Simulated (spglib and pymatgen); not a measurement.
Space group I4/mmm (No. 139); a = b = 4.0572 Å, c = 10.8335 Å, α = β = γ = 90.00°

```
atom  site  symmetry       x       y       z
----  ----  --------  ------  ------  ------
Eu      2a     4/mmm  0.0000  0.0000  0.0000
P       4e       4mm  0.0000  0.0000  0.3552
Os      4d      -4m2  0.0000  0.5000  0.2500
```

Problem. How many optical modes are there at Γ, of which symmetry, and which show in IR and Raman spectra?

Solution. Point group 4/mmm, 5 atoms in the primitive cell, 15 modes. Γ = A1g + B1g + 2Eg + 3A2u + 3Eu. Acoustic: A2u + Eu. IR active: 2A2u + 2Eu. Raman active: A1g + B1g + 2Eg. Silent: none. (Labels as in phonopy's character tables, standard setting.)

Structure: Materials Project mp-20802, relaxed with DFT. By spglib and pymatgen, symprec 0.01 Å.
